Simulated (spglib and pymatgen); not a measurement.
**Ho3(CuSn)4: a form to analyse**

```
Ho3(CuSn)4
1.0
    8.06052    -2.21443     0.00000
    8.06052     2.21443     0.00000
   -2.93108     0.00000     6.24658
Ho Cu Sn
3 4 4
Direct
  0.00000   0.00000   0.00000
  0.86836   0.86836   0.36321
  0.13164   0.13164   0.63679
  0.66697   0.66697   0.98253
  0.33303   0.33303   0.01747
  0.67514   0.67514   0.36593
  0.32486   0.32486   0.63407
  0.78362   0.78362   0.78988
  0.21638   0.21638   0.21012
  0.49659   0.49659   0.69957
  0.50341   0.50341   0.30043
```

Problem. Determine the space group and list the independent atoms.

Solution. Monoclinic, point group 2/m, Pearson symbol mS22; the primitive cell holds 11 atoms. Sites, in one of the equivalent choices of origin:

Space group C2/m (No. 12); a = 16.1210 Å, b = 4.4289 Å, c = 6.9001 Å, α = γ = 90.00°, β = 115.14°

```
atom  site  symmetry       x       y       z
----  ----  --------  ------  ------  ------
Ho      2a       2/m  0.0000  0.0000  0.0000
Ho      4i         m  0.1316  0.0000  0.6368
Cu      4i         m  0.3330  0.0000  0.0175
Cu      4i         m  0.3249  0.0000  0.6341
Sn      4i         m  0.2164  0.0000  0.2101
Sn      4i         m  0.0034  0.5000  0.3004
```

Structure: Materials Project mp-1103249, relaxed with DFT. By spglib and pymatgen, symprec 0.01 Å.
